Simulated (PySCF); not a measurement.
Gas-phase reaction: (CH3)2SiH2 + 5 C3H4 (propyne) → CH3SiH + 4 C4H6 (butadiene)

Computed with PySCF (xtb for GFN2) and rigid-rotor harmonic-oscillator thermochemistry at 1 bar. † marks an energy on the PBE0/def2-TZVP geometry and frequencies; other levels use their own. CCSD(T) freezes the core. 6-31G* has spherical d functions here. All species are closed-shell singlets. B3LYP is the form with VWN-RPA correlation. CH3SiH: computed as isolated molecules; such fragments, hydroxides, amides, oligomers or adducts are transient or little studied in the gas. CCSD(T) isn't extrapolated to the basis-set limit; its ΔH°(298 K) is -228.3 kJ in def2-SVP and -193.3 kJ in def2-TZVPP. The harmonic model lacks anharmonicity and excited electronic states, which grow with temperature; levels with a mode under 35 cm⁻¹ are left out. Internal rotation in (CH3)2SiH2, CH3SiH, C4H6 (butadiene) is treated as a harmonic vibration of one conformer, which makes the entropy rough.

ΔH° and ΔS° at 298 K: B3LYP/6-31G* -252 kJ, -171 J/K; BLYP/def2-TZVP† -200 kJ, -163 J/K; CCSD(T)/def2-SVP† -228 kJ, -163 J/K; CCSD(T)/def2-TZVPP† -193 kJ, -163 J/K; GFN2-xTB -118 kJ, -176 J/K.

Problem. With the heat capacities included, give log10 K (1 bar) at 500, 600, 800, 1600, 2000 K from B3LYP/6-31G*, BLYP/def2-TZVP†, CCSD(T)/def2-SVP†, CCSD(T)/def2-TZVPP†, GFN2-xTB.

Solution. 
```tsv
T (K)	B3LYP/6-31G*	BLYP/def2-TZVP†	CCSD(T)/def2-SVP†	CCSD(T)/def2-TZVPP†	GFN2-xTB
500	17.2	12.3	15.2	11.5	3.0
600	12.7	8.7	11.1	8.0	0.9
800	7.1	4.2	6.0	3.7	-1.8
1600	-1.3	-2.5	-1.6	-2.7	-5.7
2000	-2.9	-3.7	-3.0	-3.9	-6.4
```
